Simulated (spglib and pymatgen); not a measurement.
Film: MnCu2SnS4, I-42m (No. 121), a = b = 5.5063 Å, c = 10.8352 Å, α = β = γ = 90.00°.

Substrate: CaF2, Fm-3m (No. 225), a = b = c = 5.5160 Å, α = β = γ = 90.00°; face (001).

How well do low-index faces of MnCu2SnS4 match CaF2 (001)? Give a small common cell within about 3 % in length and 1 % in angle.

One answer among several that fit: lattice matching after Zur and McGill, cells up to 250 Å², about 3 % in length and 1 % in angle, strain as put on the film; geometry alone, chemistry at the interface ignored.

| film face | film meshes | substrate meshes | area (Å²) | side 1 (Å) | side 2 (Å) | angle (°) | strain 1 (%) | strain 2 (%) |
|---|---|---|---|---|---|---|---|---|
| (001) | 1 | 2 | 30.4 | 5.52 | 5.52 | 90.0 | +0.2 | +0.2 |
| (100) | 1 | 4 | 60.9 | 5.52 | 11.03 | 90.0 | +0.2 | +1.8 |
| (110) | 5 | 14 | 213.0 | 7.80 | 27.58 | 81.9 | +0.2 | +0.8 |
| (101) | 5 | 11 | 167.3 | 5.52 | 30.46 | 84.8 | +0.2 | -0.2 |

CaF2: Structure: Materials Project mp-2741, relaxed with DFT.

The structure is the DFT-relaxed one (GGA, GGA+U or r2SCAN) of Materials Project entry mp-19722. By spglib and pymatgen, symprec 0.01 Å.
